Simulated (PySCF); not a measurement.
Gas-phase reaction: WO₃ + H₂O₂ = WO₂(OH)₂ + O

Computed with PySCF (xtb for GFN2) and rigid-rotor harmonic-oscillator thermochemistry at 1 bar. † marks an energy on the PBE0/def2-TZVP geometry and frequencies; other levels use their own. Open shells (unrestricted): O (multiplicity 3); the rest are closed-shell singlets. GFN2 has no spin-polarisation term. Spin-orbit splitting is ignored; it lowers the true energy and changes the entropy of O. W: scalar-relativistic def2 core potential, no spin-orbit coupling. Warning, point group unlike the PBE0 one: H₂O₂, WO₂(OH)₂ (GFN2-xTB).

PBE/def2-TZVP† gives ΔH°(298 K) = -130 kJ.

Problem. What do GFN2-xTB, PBE0/def2-TZVP, r2SCAN/def2-TZVP† give?

Solution. GFN2-xTB: 217 kJ; PBE0/def2-TZVP: -205 kJ; r2SCAN/def2-TZVP†: -199 kJ. For scale, ΔH°(298 K) is -130 kJ at this level, -217 kJ at ωB97M-V/def2-TZVP†, and runs from -492 to 217 kJ over the 18 levels computed.
